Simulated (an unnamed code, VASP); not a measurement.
## KMgF3: VASP beside the unnamed code

One calculation is typed for both programs; each brings its own data sets and cutoff. How far apart do they land?

Method: plane waves, with VASP 6.6.1 beside it; dielectric response at PBEsol, in the unnamed code.

### Step 1. Set-up

Symmetry: Pm-3m, No. 221, cubic system. The conventional cell has a = 3.986 Å, b = 3.986 Å, c = 3.986 Å, α = 90.00°, β = 90.00°, γ = 90.00°. K has 12 F at 2.82 Å nearest. Nearest to Mg lie 6 F at 1.99 Å. F has 2 Mg at 1.99 Å and 4 K at 2.82 Å nearest. Farther neighbours and most contacts between anions are not listed.

Coordinates:

```cif
data_structure
_symmetry_space_group_name_H-M 'Pm-3m'
_symmetry_Int_Tables_number 221
_cell_length_a 3.9859
_cell_length_b 3.9859
_cell_length_c 3.9859
_cell_angle_alpha 90.000
_cell_angle_beta 90.000
_cell_angle_gamma 90.000
_cell_volume 63.33
loop_
_atom_site_label
_atom_site_type_symbol
_atom_site_symmetry_multiplicity
_atom_site_Wyckoff_symbol
_atom_site_fract_x
_atom_site_fract_y
_atom_site_fract_z
_atom_site_occupancy
K1 K 1 b 0.50000 0.50000 0.50000 1
Mg1 Mg 1 a 0.00000 0.00000 0.00000 1
F1 F 3 d 0.00000 0.00000 0.50000 1
```

### Step 2. The unnamed code: dielectric response, PBEsol

The unnamed code runs on its default PAW (the set named soft_2) files.

The response to a field tests empty states and converges slowly with the mesh.

input.yaml reads:

```yaml
crystal:
  lattice:
    - [3.9859179942, 0.0, 0.0]
    - [0.0, 3.9859179942, 0.0]
    - [0.0, 0.0, 3.9859179942]
  atoms:
    - { symbol: K, position: [0.5, 0.5, 0.5] }
    - { symbol: Mg, position: [0.0, 0.0, 0.0] }
    - { symbol: F, position: [0.0, 0.0, 0.5] }
    - { symbol: F, position: [0.0, 0.5, 0.0] }
    - { symbol: F, position: [0.5, 0.0, 0.0] }
hamiltonian:
  xc: pbesol
  pseudopotentials: { kind: paw }
kpoints:
  mp_grid: { grid: [7, 7, 7] }
scf:
  occupations: { method: fixed }
dielectric:
  method: response
```

Run with:

```sh
$ dft run input.yaml --threads 2 --pin off --max-ram 4608MiB --backend cpu --events-out ev --progress --plain --runs-dir out
```

Numbers of over 12 decimals in the logs are rounded to 6 here.

Log:

```text
Engine: dft, aarch64-unknown-linux-gnu
Pseudopotentials: kind: paw
Pseudopotential: K, paw, valence charge 9, recommended cutoff 420 eV (normal), K.paw
Pseudopotential: Mg, paw, valence charge 10, recommended cutoff 420 eV (normal), Mg.paw
Pseudopotential: F, paw, valence charge 7, recommended cutoff 420 eV (normal), F.paw
Functional definition: PBEsol
  exchange = pbesol_x
  correlation = pbesol_c
Crystal: 5 atoms, lattice volume = 63.326 Å³
Basis set: ecut = 420 eV, 1237 PW (Γ), exchange–correlation on 54×54×54 points (8 copies of the dense FFT grid, shifted against one another)
Bands: 25, of which v1, the nominal top of the filled ones, is band 20 counted from 1 (19 counted from 0)
Symmetry: 48 space group operations
k-points: 40 of 343 (irreducible under 8 space group operations, time reversal used)
Non-local potential: K, projectors of the file, l = 0: 3, l = 1: 2, l = 2: 2
Non-local potential: Mg, projectors of the file, l = 0: 3, l = 1: 2, l = 2: 1
Non-local potential: F, projectors of the file, l = 0: 2, l = 1: 2, l = 2: 1
PAW form: soft (Blöchl's): semilocal exchange-correlation on the pseudo side does not see the compensation charge
PAW frozen core: K, regenerated for the run's functional, and the local potential with it (the file was generated under x = pbe(κ = 0.804, μ = 0.219515), c = pbe(β = 0.066725))
PAW frozen core: Mg, regenerated for the run's functional, and the local potential with it (the file was generated under x = pbe(κ = 0.804, μ = 0.219515), c = pbe(β = 0.066725))
PAW frozen core: F, regenerated for the run's functional, and the local potential with it (the file was generated under x = pbe(κ = 0.804, μ = 0.219515), c = pbe(β = 0.066725))
PAW one-centre angular grid: K, 110 points (default); XC on 64 Gauss nodes
PAW one-centre angular grid: Mg, 110 points (default); XC on 64 Gauss nodes
PAW one-centre angular grid: F, 110 points (default); XC on 64 Gauss nodes
Initial density: superposition of atomic densities (neutral atoms: chi_scale 0, normalization atom), corrected by the library's trained network
Initial wavefunctions: pseudopotential atomic-orbital guess
Functional: x = pbesol(κ = 0.804, μ = 0.123457), c = pbesol(β = 0.046)
SCF iter   1: F=—  HF=-5837.516109 eV  |F-HF|=—  |Δ(HF+E_count)|=         —  Δρ=1.38e-2  dr2=7.41e-2  ethr=1.77e-3  ⟨swp⟩=4.5  Hψ=4229  notcnv=0  defer=64
preconditioner: auto → Resta (q_TF=auto, 2.527 Å⁻¹)  ε∞=2.9  [insulator: Δε(μ)=7.015 eV  Ē_g=18.968 eV  n_scr=18 (ndim 8)  ℏωp=26.4 eV  f_vac=0.032  ε∞_Penn≈2.9]
SCF iter   2: F=—  HF=-5837.492768 eV  |F-HF|=—  |Δ(HF+E_count)|=   2.33e-2  Δρ=2.39e-3  dr2=1.35e-3  ethr=1.85e-4  ⟨swp⟩=2.1  Hψ=2013  notcnv=0  defer=112
SCF iter   3: F=—  HF=-5837.492471 eV  |F-HF|=—  |Δ(HF+E_count)|=   2.97e-4  Δρ=9.06e-4  dr2=3.33e-4  ethr=3.37e-6  ⟨swp⟩=2.0  Hψ=1645  notcnv=0  defer=116
SCF iter   4: F=—  HF=-5837.492507 eV  |F-HF|=—  |Δ(HF+E_count)|=   3.60e-5  Δρ=2.36e-4  dr2=2.28e-5  ethr=8.33e-7  ⟨swp⟩=2.0  Hψ=1580  notcnv=0  defer=116
SCF iter   5: F=—  HF=-5837.492521 eV  |F-HF|=—  |Δ(HF+E_count)|=   1.35e-5  Δρ=2.95e-5  dr2=5.85e-7  ethr=5.71e-8  ⟨swp⟩=2.8  Hψ=1908  notcnv=0  defer=40
SCF iter   6: F=—  HF=-5837.492523 eV  |F-HF|=—  |Δ(HF+E_count)|=   1.95e-6  Δρ=5.29e-6  dr2=2.61e-8  ethr=1.46e-9  ⟨swp⟩=2.0  Hψ=1553  notcnv=0  defer=40
SCF iter   7: F=—  HF=-5837.492523 eV  |F-HF|=—  |Δ(HF+E_count)|=   3.89e-8  Δρ=1.15e-6  dr2=1.12e-9  ethr=6.52e-11  ⟨swp⟩=2.0  Hψ=1495  notcnv=0  defer=40
SCF iter   8: F=-5837.492523 eV  HF=-5837.492523 eV  |F-HF|=1.46e-11  |Δ(HF+E_count)|=  5.21e-10  Δρ=1.41e-7  dr2=5.78e-12  ethr=1.00e-12  ⟨swp⟩=8.1  Hψ=4366  notcnv=0
SCF 1 converged in 8 iterations: F = -5837.492523 eV  dr2 = 5.78e-12
  greatest PAW one-centre occupation: 1.000 electrons in one spin orbital (limit 2), on the Mg atom at site 1 (counted from 0), in its partial waves of l = 0
NSCF: frozen V_eff on 5 k-points
DFPT response loops at Γ: preconditioner auto → none (the input reference at scf.mixing.eps_inf says where Resta's filter doesn't serve); β = 0.50; Broyden in place of MSR1
SCF converged after 8 iterations
Free energy (F): -5837.492523 eV
Harris-Foulkes:  -5837.492523 eV  (|F-HF|=1.46e-11)
Internal energy: -5837.492523 eV  (E = F + TS)
E sigma→0 (E₀):  -5837.492523 eV
Fermi energy:    2.710916 eV
--- Per-component energies (eV) ---
  E_band       = -500.728954
  E_kinetic    = 953.792597
  E_local      = -3728.133875  (includes V_loc(G=0)·N_el)
  E_nonlocal   = 330.551941
  E_hartree    = 1352.709151
  E_xc         = -400.954671
  E_vxc        = -508.982017  (∫ρ·V_xc dr)
  E_paw        = -1624.132554  (= ΣΔE_a)
  E_vpaw       = -253.381992  (= ΣTr[D̂ρ^β])
  E_aug_tail   = 0.006081  (compensation charges beyond the density's cutoff)
  E_ewald      = -2721.625268
  E_core_change = 0.294075  (= ΣΔE_core)
  E_smearing   = -0.000000  (= −TS)
  E_closure    = 0.000000  (closes the sum)
  Σ components = -5837.492523   (vs F -5837.492523, Δ=0.00e0)
--- Band table (eV; the first three rows and the last of 40) ---
  k-point 0: bands = [... 16 lower, 2.1110, 2.4215, 2.4215, 2.4215, 9.8904, 12.6991, 12.6991, 14.8643, ... 1 higher]
  k-point 1: bands = [... 16 lower, 2.0676, 2.2224, 2.3809, 2.3809, 10.2532, 12.8848, 12.9166, 14.9604, ... 1 higher]
  k-point 2: bands = [... 16 lower, 1.9673, 1.9673, 2.2911, 2.2911, 11.1825, 13.3211, 13.3619, 15.2038, ... 1 higher]
  k-point 39: bands = [... 16 lower, 1.5826, 2.6781, 2.6781, 2.7109, 13.1113, 13.2429, 13.2429, 16.2577, ... 1 higher]
--- Dielectric response (ions clamped): 1 representative field direction + reference, on 40 of 343 k-points (Σ response iterations 8) ---
  k mesh reduced under 8 symmetry operations, with k and −k counted as one. Each operation leaves every solved perturbation unchanged. A smaller set is not considered because the run solves the response to a homogeneous field
  ε∞ (high-frequency dielectric tensor):
        2.120959     0.000000    -0.000000
       -0.000000     2.120959     0.000000
        0.000000     0.000000     2.120959
  Born effective charges Z* (e; rows j = field, columns β = displacement):
    site 0:
         1.19044   -0.00000   -0.00000
        -0.00000    1.19044    0.00000
         0.00000    0.00000    1.19044
    site 1:
         2.00094    0.00000    0.00000
         0.00000    2.00094    0.00000
         0.00000    0.00000    2.00094
    site 2:
        -0.95840    0.00000   -0.00000
        -0.00000   -0.95840    0.00000
         0.00000    0.00000   -1.27459
    site 3:
        -0.95840    0.00000   -0.00000
        -0.00000   -1.27459    0.00000
         0.00000    0.00000   -0.95840
    site 4:
        -1.27459   -0.00000    0.00000
        -0.00000   -0.95840    0.00000
         0.00000    0.00000   -0.95840
  Z* charge neutrality: 1.041e-5 e pre-enforcement
  k-mesh period / interband length: 27.9 Å / 0.86 Å = 32.29 at k = (0.0000, 0.0000, 0.0000), direct gap 7.469 eV — 14 or more, which is no proof of convergence
```

Wall time 9.4 s (2 threads of Arm Neoverse V2, shared host); peak memory 0.47 GiB; 18 s of CPU time.

Reading the cycles: dr2 is the Hartree energy of the density residual (eV), the measure of convergence; HF is the Harris–Foulkes estimate of the energy, which meets the free energy F at convergence.

[end of part 1 of 2]

[Lines on the potential files, build, host, timing and source positions are cut from VASP's logs without a mark.]

[Logs are printed without paths, hosts, clocks, repeated set-up lines and the standing remarks that a program may print on its own settings, such as how far it seeks lower states.]

[Hosts, paths, dates, database ids (printed as entryN), source tags and the programs' standing remarks are cut or masked in the printed files.]
